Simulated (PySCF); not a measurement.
Gas-phase reaction: GaF + 2 H + Cl₂ = GaH₂Cl + ClF

Energies from PySCF, thermal terms from the rigid-rotor harmonic-oscillator model, ideal gas at 1 bar. † marks an energy on the PBE0/def2-TZVP geometry and frequencies. MP2 and CCSD(T) freeze the core. Open shells (unrestricted): H (multiplicity 2); the rest are closed-shell singlets. Ga: all electrons, no relativistic terms. GaH₂Cl: computed as isolated molecules; such fragments, hydroxides, amides, oligomers or adducts are transient or little studied in the gas. MP2 isn't extrapolated to the basis-set limit. CCSD(T) isn't extrapolated to the basis-set limit.

PBE/def2-TZVP† gives ΔH°(298 K) = -305 kJ.

Task: What do CCSD(T)/def2-SVP†, MP2/def2-TZVPP†, LDA/def2-TZVP† give?

Result: CCSD(T)/def2-SVP†: -325 kJ; MP2/def2-TZVPP†: -317 kJ; LDA/def2-TZVP†: -371 kJ. For scale, ΔH°(298 K) is -305 kJ at this level, -328 kJ at ωB97M-V/def2-TZVP†, and runs from -371 to -237 kJ over the 20 levels computed.
